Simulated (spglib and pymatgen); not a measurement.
Simulated powder pattern, Cu Kα1, λ = 1.54056 Å (kinematic, ideal powder, no thermal factors, no anomalous dispersion; the 14 strongest lines at most, above 1 %, up to 2θ = 90°):

| 2θ (°) | I/Imax (%) |
|---|---|
| 26.64 | 100 |
| 30.22 | 13 |
| 30.27 | 13 |
| 32.04 | 9.0 |
| 43.31 | 17 |
| 44.62 | 16 |
| 44.66 | 16 |
| 51.54 | 17 |
| 51.60 | 17 |
| 53.90 | 14 |
| 54.87 | 11 |
| 69.56 | 6.8 |
| 71.49 | 6.0 |
| 71.55 | 6.0 |

Problem. Pick the candidate that matches the pattern.
A) PdPb2F6, Cmce (No. 64), a = 16.7481 Å, b = 5.9093 Å, c = 5.8997 Å, α = β = γ = 90.00°
B) Pd(PbBr3)2, P2₁/c (No. 14), a = 9.6757 Å, b = 6.7624 Å, c = 8.3284 Å, α = γ = 90.00°, β = 90.55°
C) SbPbF7, P-1 (No. 2), a = 4.7151 Å, b = 7.3835 Å, c = 7.6485 Å, α = 106.45°, β = 102.31°, γ = 90.27°
D) Na2PdF6, P321 (No. 150), a = b = 9.1836 Å, c = 5.0919 Å, α = β = 90.00°, γ = 120.00°

Solution. A, PdPb2F6, Cmce (No. 64), a = 16.7481 Å, b = 5.9093 Å, c = 5.8997 Å, α = β = γ = 90.00°

Other candidates: SbPbF7, DFT-relaxed, Materials Project mp-1105453; Na2PdF6, DFT-relaxed, Materials Project mp-1210356; Pd(PbBr3)2, DFT-relaxed, Materials Project mp-28983.

Coordinates from mp-1209528 of the Materials Project (computed, not measured). Analysis: spglib and pymatgen, 0.01 Å.
